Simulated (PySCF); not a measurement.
Gas-phase reaction: 2 InCl₂ + Cl₂ + 4 CH₃Cl = 2 InH₂Cl + 4 CH₂Cl₂

Method: PySCF energies (xtb for GFN2) plus ideal-gas RRHO corrections (1 bar). † marks an energy on the PBE0/def2-TZVP geometry and frequencies; other levels use their own. Open shells (unrestricted): InCl₂ (multiplicity 2); the rest are closed-shell singlets. GFN2 has no spin-polarisation term. B3LYP is the form with VWN-RPA correlation. In: scalar-relativistic def2 core potential, no spin-orbit coupling. InCl₂, InH₂Cl: computed as isolated molecules; such fragments, hydroxides, amides, oligomers or adducts are transient or little studied in the gas.

```tsv
level	ΔH°(298 K), kJ
B3LYP/def2-TZVP†	250
GFN2-xTB	[?]
HF/def2-TZVP†	306
M06-2X/def2-TZVP†	247
PBE0/def2-QZVP†	[?]
```

### Question
What belongs in the gaps?

### Answer

- GFN2-xTB, ΔH°(298 K), kJ: 353
- PBE0/def2-QZVP†, ΔH°(298 K), kJ: 214
